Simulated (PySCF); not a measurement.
Gas-phase reaction: 4 C₂H₂ (acetylene) + CH₄ = 3 C₃H₄ (propyne)

Computed with PySCF and rigid-rotor harmonic-oscillator thermochemistry at 1 bar. Table values come from the NASA 1993 polynomials. † marks an energy on the PBE0/def2-TZVP geometry and frequencies; other levels use their own. CCSD(T) freezes the core. 6-31G* has spherical d functions here. All species are closed-shell singlets. B3LYP is the form with VWN-RPA correlation. CCSD(T) isn't extrapolated to the basis-set limit; its ΔH°(298 K) is -302.2 kJ in def2-SVP and -282.2 kJ in def2-TZVPP. The harmonic model lacks anharmonicity and excited electronic states, which grow with temperature; levels with a mode under 35 cm⁻¹ are left out.

ΔH° and ΔS° at 298 K: table -285 kJ, -245 J/K; B3LYP/def2-TZVP† -288 kJ, -247 J/K; CCSD(T)/def2-SVP† -302 kJ, -247 J/K; HF/6-31G* -306 kJ, -246 J/K.

Question: With the heat capacities included, give log10 K at 500, 600, 800, 1200, 2500 K for each.

Answer: 
| T (K) | table | B3LYP/def2-TZVP† | CCSD(T)/def2-SVP† | HF/6-31G* |
|---|---|---|---|---|
| 500 | 16.8 | 17.0 | 18.5 | 18.9 |
| 600 | 11.7 | 11.9 | 13.2 | 13.5 |
| 800 | 5.4 | 5.5 | 6.4 | 6.8 |
| 1200 | -1.0 | -0.9 | -0.3 | 0.0 |
| 2500 | -7.5 | -7.4 | -7.1 | -6.9 |
Ten kJ in ΔG° is worth 1.04 decades in K at 500 K and 0.21 at 2500 K. Holding ΔH° and ΔS° at their 298 K values would give -6.8 (table), -6.9 (B3LYP/def2-TZVP†), -6.6 (CCSD(T)/def2-SVP†) at 2500 K.
